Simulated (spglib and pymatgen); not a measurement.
# Na2TiS2O in P2₁/c

```cif
data_Na8O4S8Ti4
_chemical_formula_sum 'Na8 Ti4 S8 O4'
_space_group_name_H-M_alt 'P21/c'
_space_group_IT_number 14
_space_group_name_Hall '-P 2ybc'
_cell_length_a 6.92987
_cell_length_b 13.72007
_cell_length_c 5.79477
_cell_angle_alpha 90.000
_cell_angle_beta 113.275
_cell_angle_gamma 90.000
loop_
_atom_site_label
_atom_site_type_symbol
_atom_site_symmetry_multiplicity
_atom_site_Wyckoff_symbol
_atom_site_fract_x
_atom_site_fract_y
_atom_site_fract_z
_atom_site_occupancy
Na1 Na 4 e 0.60390 0.13949 0.04473 1
Na2 Na 4 e 0.21388 0.05782 0.35209 1
Ti1 Ti 4 e 0.02139 0.81707 0.33744 1
S1 S 4 e 0.19160 0.44169 0.35217 1
S2 S 4 e 0.63962 0.35702 0.05883 1
O1 O 4 e 0.02006 0.20857 0.36865 1
```

Problem. Decompose the zone-centre vibrations into irreducible representations and say which are IR or Raman active.

Solution. Point group 2/m, 24 atoms in the primitive cell, 72 modes. Γ = 18Ag + 18Bg + 18Au + 18Bu. Acoustic: Au + 2Bu. IR active: 17Au + 16Bu. Raman active: 18Ag + 18Bg. Silent: none. (Labels as in phonopy's character tables, standard setting.)

The structure is the DFT-relaxed one (GGA, GGA+U or r2SCAN) of Materials Project entry mp-557845. Analysis: spglib and pymatgen, 0.01 Å.
